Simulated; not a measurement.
Job for the program: R-RI-MP2/cc-pVQZ on C4H8 (SMILES CC1CC1). Files ending in .json are basis or fitting sets from the Basis Set Exchange.

Input for the program:
```yaml
crystal:
  periodic: [false, false, false]
  atoms:
    - {symbol: C, position_ang: [-1.36779066, 0.54631949, 0.09206463]}
    - {symbol: C, position_ang: [-0.05453255, -0.04318990, 0.53997034]}
    - {symbol: C, position_ang: [1.22193986, 0.33972378, -0.15445313]}
    - {symbol: C, position_ang: [0.65648674, -1.04751264, -0.32256879]}
    - {symbol: H, position_ang: [-1.38034198, 0.68498553, -0.99159431]}
    - {symbol: H, position_ang: [-1.54390232, 1.52125606, 0.55317876]}
    - {symbol: H, position_ang: [-2.20550069, -0.10519491, 0.35266031]}
    - {symbol: H, position_ang: [0.02559523, -0.20528678, 1.60918570]}
    - {symbol: H, position_ang: [2.11998532, 0.45740395, 0.43689184]}
    - {symbol: H, position_ang: [1.15038172, 1.01852839, -0.99479167]}
    - {symbol: H, position_ang: [0.20660267, -1.29648718, -1.27529639]}
    - {symbol: H, position_ang: [1.17107666, -1.87054581, 0.15475274]}
basis:
  gaussian:
    orbitals: cc-pVQZ
    fitting: {mean_field: def2-universal-JKFIT, correlation: cc-pVQZ-RIFIT.json}
magnetization: {spin_polarized: false}
correlation: {method: mp2, electrons: outside_noble_gas}
scf: {lower_state_search: off}
```

Output:

```
WARN dft: RAYON_NUM_THREADS=2 ignored (pool sized by the plan → 2); use --threads N
Functional definition: HF
these checks for a lower state are left out or cut short: stability, starts, cluster_reference, orbital_swaps, neighbouring_geometries, increment
integrals: 0.74 GiB planned
444 factors; integrals over basis functions are off by at most 3.9e0 eV
mean field: 1.16 GiB planned
mean field evaluation 1: about -4245.7735 eV, gradient 3.6e1 eV
mean field evaluation 2: about -4248.7061 eV, gradient 1.6e1 eV
mean field evaluation 4: about -4249.3537 eV, gradient 6.5e-1 eV
mean field -4249.35549903 eV, -156.1609342729 hartree, gradient 2.7e-6 eV, S^2 0.000000; 0 other end points of the search recorded, 0 dependent functions left out
4 core orbitals not correlated
968 factors; their error is unknown
reference -4249.35549903 eV, -156.1609342729 hartree; 12, 12 occupied and 444, 444 virtual orbitals, 968 factors
second order -19.96086586 eV of doubles, -0.00000000 eV of singles
Total energy: -4269.31636490 eV, -156.8944825634 hartree
Checks for a lower state left out: stability, starts, cluster_reference, orbital_swaps, neighbouring_geometries, increment
```

Self-consistency was reached.

Cost: very roughly 6 core-seconds.
